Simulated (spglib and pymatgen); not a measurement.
This cell was written in a non-standard basis with a shifted origin.

```cif
data_Cr5InS8
_chemical_formula_sum 'Cr5 In1 S8'
_space_group_name_H-M_alt 'P 1'
_space_group_IT_number 1
_cell_length_a 8.68602
_cell_length_b 9.18530
_cell_length_c 9.18530
_cell_angle_alpha 21.805
_cell_angle_beta 74.935
_cell_angle_gamma 74.935
loop_
_space_group_symop_operation_xyz
  'x, y, z'
loop_
_atom_site_label
_atom_site_type_symbol
_atom_site_fract_x
_atom_site_fract_y
_atom_site_fract_z
_atom_site_occupancy
Cr1 Cr 0.98627 0.53014 0.59265 1
Cr2 Cr 0.62360 0.57585 0.63836 1
Cr3 Cr 0.92856 0.21435 0.27686 1
Cr4 Cr 0.29302 0.16769 0.23020 1
Cr5 Cr 0.95897 0.87116 0.93367 1
In1 In 0.45469 0.38913 0.45164 1
S1 S 0.10676 0.29427 0.35678 1
S2 S 0.11248 0.63458 0.69709 1
S3 S 0.81095 0.44852 0.51103 1
S4 S 0.44668 0.69967 0.76218 1
S5 S 0.46987 0.04227 0.10478 1
S6 S 0.80183 0.10938 0.17189 1
S7 S 0.78233 0.78845 0.85096 1
S8 S 0.13416 0.95595 0.01846 1
```

Task: Reduce this cell to its standard setting and name the space group.

Result: Monoclinic, point group m, Pearson symbol mS28; the primitive cell holds 14 atoms. Sites, in one of the equivalent choices of origin:

Space group Cm (No. 8); a = 18.039 Å, b = 3.475 Å, c = 8.686 Å, α = 90.00°, β = 105.35°, γ = 90.00°

| atom | site | symmetry | x | y | z |
|---|---|---|---|---|---|
| Cr | 2a | m | 0.2962 | 0.5000 | 0.1656 |
| Cr | 2a | m | 0.2044 | 0.0000 | 0.8350 |
| Cr | 2a | m | 0.4997 | 0.0000 | 0.4997 |
| Cr | 2a | m | 0.1587 | 0.0000 | 0.4723 |
| Cr | 2a | m | 0.3429 | 0.5000 | 0.5301 |
| In | 2a | m | 0.0177 | 0.0000 | 0.0039 |
| S | 2a | m | 0.0845 | 0.5000 | 0.3245 |
| S | 2a | m | 0.4170 | 0.0000 | 0.6763 |
| S | 2a | m | 0.2631 | 0.0000 | 0.3461 |
| S | 2a | m | 0.2379 | 0.5000 | 0.6568 |
| S | 2a | m | 0.4228 | 0.5000 | 0.3519 |
| S | 2a | m | 0.0771 | 0.0000 | 0.6477 |
| S | 2a | m | 0.1708 | 0.5000 | 0.9887 |
| S | 2a | m | 0.3282 | 0.0000 | 0.0119 |

The structure is the DFT-relaxed one (GGA, GGA+U or r2SCAN) of Materials Project entry mp-1226160. Analysis: spglib and pymatgen, 0.01 Å.
